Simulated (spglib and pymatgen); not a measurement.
An unreduced description of a crystal follows.

```
Sm3Dy
1.0
   -0.34434    -0.96626    -6.15761
    2.09990     2.14048   -10.98900
    5.41137    -0.91318    -8.57369
Dy Sm
1 3
Cartesian
  5.69976  -0.30786 -14.31085
  5.39686   0.99067 -17.66193
  2.99407   0.14873 -10.02401
  2.69118   1.44726 -13.37508
```

Task: Determine the space group and list the independent atoms.

Result: Tetragonal, point group 4/mmm, Pearson symbol tI8; the primitive cell holds 4 atoms. Sites, in one of the equivalent choices of origin:

Space group I4/mmm (No. 139); a = b = 5.1112 Å, c = 10.1796 Å, α = β = γ = 90.00°

```csv
atom,site,symmetry,x,y,z
Sm,4d,-4m2,0.0000,0.5000,0.2500
Sm,2b,4/mmm,0.0000,0.0000,0.5000
Dy,2a,4/mmm,0.0000,0.0000,0.0000
```

The structure is the DFT-relaxed one (GGA, GGA+U or r2SCAN) of Materials Project entry mp-978906. By spglib and pymatgen, symprec 0.01 Å.
